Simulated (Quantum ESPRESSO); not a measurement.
Quantum ESPRESSO run on WSi2 (I4mm, 3 atoms in the cell): self-consistent single point.

Method of the run: PBE, PSlibrary PAW (PBE) pseudopotentials (plane waves; Quantum ESPRESSO 7.5).

The change in words: lattice scaled by 0.98; ecutwfc: 40 Ry → 30 Ry; ecutrho: 320 Ry → 270 Ry; pseudopotentials: {Si: si_pbe_v1.uspp.F.UPF, W: w_pbe_v1.2.uspp.F.UPF} → {Si: Si.pbe-n-kjpaw_psl.1.0.0.UPF, W: W.pbe-spn-kjpaw_psl.1.0.0.UPF}. Reference geometry:
```yaml
crystal:
  lattice:
    - [-1.60018, 1.60018, 3.90326]
    - [1.60018, -1.60018, 3.90326]
    - [1.60018, 1.60018, -3.90326]
  atoms:
    - { symbol: Si, position: [0.67141, 0.67141, 0.00000] }
    - { symbol: Si, position: [0.33500, 0.33500, 0.00000] }
    - { symbol: W, position: [0.00000, 0.00000, 0.00000] }
```

Reference input (self-consistent single point, DFT, PBE, plane waves, GBRV 1.5 ultrasoft (PBE) pseudopotentials): ecutwfc = 40 Ry; ecutrho = 320 Ry; occupations = smearing; smearing = gauss; degauss = 0.0073499 Ry; potentials = {Si: si_pbe_v1.uspp.F.UPF, W: w_pbe_v1.2.uspp.F.UPF}; K_POINTS = automatic 5 5 5 0 0 0; conv_thr = 1e-11 Ry. This run's input differs from it in these lines:

```diff
@@ -11,7 +11,7 @@
     ibrav = 0
-    celldm(1) = 8.5261175162
+    celldm(1) = 8.3555949272
     nat = 3
     ntyp = 2
-    ecutwfc = 40
-    ecutrho = 320
+    ecutwfc = 30
+    ecutrho = 270
     occupations = 'smearing'
@@ -24,11 +24,11 @@
 ATOMIC_SPECIES
-Si    28.0850  si_pbe_v1.uspp.F.UPF
-W    183.8400  w_pbe_v1.2.uspp.F.UPF
+Si    28.0850  Si.pbe-n-kjpaw_psl.1.0.0.UPF
+W    183.8400  W.pbe-spn-kjpaw_psl.1.0.0.UPF
 CELL_PARAMETERS alat
-  -0.3546645226     0.3546645226     0.8651162655
-   0.3546645226    -0.3546645226     0.8651162655
-   0.3546645226     0.3546645226    -0.8651162655
+  -0.3546644649     0.3546644649     0.8651163128
+   0.3546644649    -0.3546644649     0.8651163128
+   0.3546644649     0.3546644649    -0.8651163128
 ATOMIC_POSITIONS alat
-Si    0.0000000000    0.0000000000    1.1616867724
-Si    0.0000000000    0.0000000000    0.5796278979
+Si    0.0000000000    0.0000000000    1.1616868360
+Si    0.0000000000    0.0000000000    0.5796279296
 W     0.0000000000    0.0000000000    0.0000000000
```

Output, abridged:

```
     Self-consistent Calculation

     iteration #  1     ecut=    30.00 Ry     beta= 0.70

---- Real-time Memory Report at c_bands before calling an iterative solver
           110 MiB given to the printing process from OS
            27 MiB allocation reported by mallinfo(arena+hblkhd)
------------------

     Threshold (ethr) on eigenvalues was too large:
     Diagonalizing with lowered threshold

---- Real-time Memory Report at c_bands before calling an iterative solver
           115 MiB given to the printing process from OS
            32 MiB allocation reported by mallinfo(arena+hblkhd)
------------------

   [... lines left out ...]

     total energy              =     421.19821411 Ry
     estimated scf accuracy    <    2549.15678151 Ry

     iteration #100     ecut=    30.00 Ry     beta= 0.70

---- Real-time Memory Report at c_bands before calling an iterative solver
           119 MiB given to the printing process from OS
            35 MiB allocation reported by mallinfo(arena+hblkhd)
------------------
     c_bands:  1 eigenvalues not converged
     c_bands:  1 eigenvalues not converged

     negative rho (up, down):  1.281E+02 0.000E+00

     total energy              =     116.75265583 Ry
     estimated scf accuracy    <    2723.82823207 Ry
     End of self-consistent calculation

     convergence NOT achieved after 100 iterations: stopping

   JOB DONE.
```

The run ended unconverged after 100 iterations.  The full log also holds: “c_bands:  2 eigenvalues not converged”. The full log also holds: “c_bands:  1 eigenvalues not converged”.

The starting cell has typed, rounded lattice constants, without a prior relaxation at this level. Its lattice was rescaled by up to half a per cent. One atom was moved a little off its site on purpose. For this run, on top of that: lattice scaled by 0.98. Spin-orbit coupling is off.

Cost on one core of a shared machine: roughly 10 min.
